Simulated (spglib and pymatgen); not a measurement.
Space group P2₁/m (No. 11); a = 5.5116 Å, b = 7.5525 Å, c = 6.3384 Å, α = 90.00°, β = 94.38°, γ = 90.00°

```csv
atom,site,symmetry,x,y,z
Li,2e,m,0.0719,0.2500,0.9178
Li,2e,m,0.3905,0.2500,0.6683
Li,4f,1,0.3533,0.5155,0.1431
H,2e,m,0.1786,0.7500,0.3810
H,4f,1,0.8083,0.0358,0.2284
Cl,2e,m,0.1782,0.2500,0.3176
O,2e,m,0.2517,0.7500,0.2460
O,4f,1,0.2894,0.0549,0.8470
```

### Question
Decompose the zone-centre vibrations into irreducible representations and say which are IR or Raman active.

### Answer
Point group 2/m, 22 atoms in the primitive cell, 66 modes. Γ = 19Ag + 14Bg + 14Au + 19Bu. Acoustic: Au + 2Bu. IR active: 13Au + 17Bu. Raman active: 19Ag + 14Bg. Silent: none. (Labels as in phonopy's character tables, standard setting.)

Structure: Materials Project mp-643259, relaxed with DFT. By spglib and pymatgen, symprec 0.01 Å.
